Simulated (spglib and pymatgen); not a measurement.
```cif
data_Gd2K2Mo4O16
_chemical_formula_sum 'K2 Gd2 Mo4 O16'
_space_group_name_H-M_alt 'P-1'
_space_group_IT_number 2
_space_group_name_Hall '-P 1'
_cell_length_a 5.37130
_cell_length_b 7.04373
_cell_length_c 10.84508
_cell_angle_alpha 94.299
_cell_angle_beta 103.158
_cell_angle_gamma 112.405
loop_
_space_group_symop_operation_xyz
  'x, y, z'
  '-x, -y, -z'
loop_
_atom_site_label
_atom_site_type_symbol
_atom_site_symmetry_multiplicity
_atom_site_Wyckoff_symbol
_atom_site_fract_x
_atom_site_fract_y
_atom_site_fract_z
_atom_site_occupancy
K1 K 2 i 0.19010 0.30470 0.55690 1
Gd1 Gd 2 i 0.30650 0.18500 0.93820 1
Mo1 Mo 2 i 0.04340 0.42860 0.16970 1
Mo2 Mo 2 i 0.42470 0.06080 0.28270 1
O1 O 2 i 0.23590 0.41350 0.31900 1
O2 O 2 i 0.72650 0.18730 0.08450 1
O3 O 2 i 0.28730 0.48360 0.06830 1
O4 O 2 i 0.05690 0.35830 0.80830 1
O5 O 2 i 0.42560 0.12480 0.75050 1
O6 O 2 i 0.17410 0.05870 0.12840 1
O7 O 2 i 0.70900 0.30470 0.34610 1
O8 O 2 i 0.74750 0.00050 0.59700 1
```

Problem. List the strongest reflections for Mo Kα radiation (λ = 0.71073 Å).

Solution. Simulated powder pattern, Mo Kα, λ = 0.71073 Å (kinematic, ideal powder, no thermal factors, no anomalous dispersion; the 30 strongest lines at most, above 1 %, up to 2θ = 45°):

| 2θ (°) | I/Imax (%) | hkl |
|---|---|---|
| 3.92 | 100 | (001) |
| 12.09 | 8.8 | (1 1 -1)+(1 -2 0) |
| 12.25 | 56 | (1 -1 2) |
| 12.49 | 49 | (-1 0 3) |
| 12.59 | 54 | (110) |
| 12.68 | 53 | (-1 2 1) |
| 13.72 | 28 | (0 -2 2) |
| 14.37 | 27 | (013)+(-1 2 2) |
| 15.21 | 21 | (-2 1 1) |
| 15.68 | 8.9 | (-1 0 4) |
| 19.58 | 13 | (0 -1 5) |
| 20.25 | 17 | (031) |
| 20.45 | 17 | (2 -3 1) |
| 20.62 | 16 | (2 1 -3) |
| 20.79 | 14 | (202) |
| 21.19 | 14 | (-2 2 4) |
| 22.86 | 8.1 | (1 -3 4) |
| 23.07 | 7.7 | (1 2 -5) |
| 23.39 | 9.6 | (1 -4 1) |
| 23.40 | 7.2 | (0 -1 6)+(1 3 -1) |
| 23.41 | 9.7 | (1 3 -2) |
| 23.62 | 7.2 | (105) |
| 24.08 | 8.4 | (123) |
| 24.65 | 6.6 | (2 -2 4) |
| 24.76 | 6.5 | (3 -2 1) |
| 25.01 | 6.6 | (-3 0 1) |
| 25.13 | 14 | (-3 1 4)+(-2 0 6) |
| 25.15 | 8.9 | (-3 3 2) |
| 25.33 | 7.3 | (220) |
| 25.52 | 7.0 | (-2 4 2) |

Structure: Materials Project mp-1190148, relaxed with DFT. Analysis: spglib and pymatgen, 0.01 Å.
